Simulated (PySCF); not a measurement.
Gas-phase reaction: 2 AlH3 + 6 F → Al2F6 + 3 H2

Energies from PySCF, thermal terms from the rigid-rotor harmonic-oscillator model, ideal gas at 1 bar. † marks an energy on the PBE0/def2-TZVP geometry and frequencies; other levels use their own. Open shells (unrestricted): F (multiplicity 2); the rest are closed-shell singlets. Spin-orbit splitting is ignored; it lowers the true energy and changes the entropy of F. AlH3: computed as isolated molecules; such fragments, hydroxides, amides, oligomers or adducts are transient or little studied in the gas.

PBE0/def2-SVP† gives ΔH°(298 K) = -3189 kJ.

Question: What do PBE/def2-SVP, ωB97X-V/def2-TZVP†, PBE/def2-TZVP† give?

Answer: PBE/def2-SVP: -3346 kJ; ωB97X-V/def2-TZVP†: -3259 kJ; PBE/def2-TZVP†: -3329 kJ. For scale, ΔH°(298 K) is -3189 kJ at this level, -3286 kJ at ωB97M-V/def2-TZVP†, and runs from -3761 to -2473 kJ over the 19 levels computed.
